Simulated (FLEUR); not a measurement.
**Converging shifted k-point meshes: Ta (Im-3m, 1 atom in the cell)**

```
CELL_PARAMETERS angstrom
     -1.65825     1.65825     1.65825
      1.65825    -1.65825     1.65825
      1.65825     1.65825    -1.65825
ATOMIC_POSITIONS crystal
  Ta 0.00000 0.00000 0.00000
```

Method of the run: PBE, all-electron FLAPW (FLEUR), scalar-relativistic valence.

Base settings: Kmax = 4 1/bohr; GmaxXC = 20 1/bohr; xcFunctional = pbe; jspins = 1; l_soc = F; mode = hist; fermiSmearingEnergy = 0.00367493 Htr; mesh (inpgen div1-3) = 6 6 6; inpgen gamma flag = true; Gmax = 20 1/bohr.

In this ladder: kpt_gamma = false.

Core times come from one kind of shared machine, to one figure; runs under 30 s give none.

The starting cell has typed, rounded lattice constants, without a prior relaxation at this level. Its lattice was rescaled by up to half a per cent. Spin polarisation is off. Values depend on the basis (sphere radii, cutoffs, local orbitals), which need not be converged.

| kpt_div | free energy less the last step's (meV/atom) | core time / last (rough) |
|---|---|---|
| 2 2 2 | 2198.68 | – |
| 4 4 4 | -112.17 | – |
| 6 6 6 | -28.39 | – |
| 8 8 8 | 17.97 | – |
| 10 10 10 | -3.73 | – |
| 12 12 12 | -1.70 | – |
| 16 16 16 | -0.62 | 0.3 |
| 18 18 18 | -0.12 | 0.2 |
| 20 20 20 | 0.16 | 0.3 |
| 24 24 24 | -0.12 | 0.5 |
| 30 30 30 | 0.00 | 1 |

Coarsest kpt_div that holds the free energy within 2 meV/atom of the last step, with all finer ones: 12 12 12; the step before is off by 3.7 meV/atom.
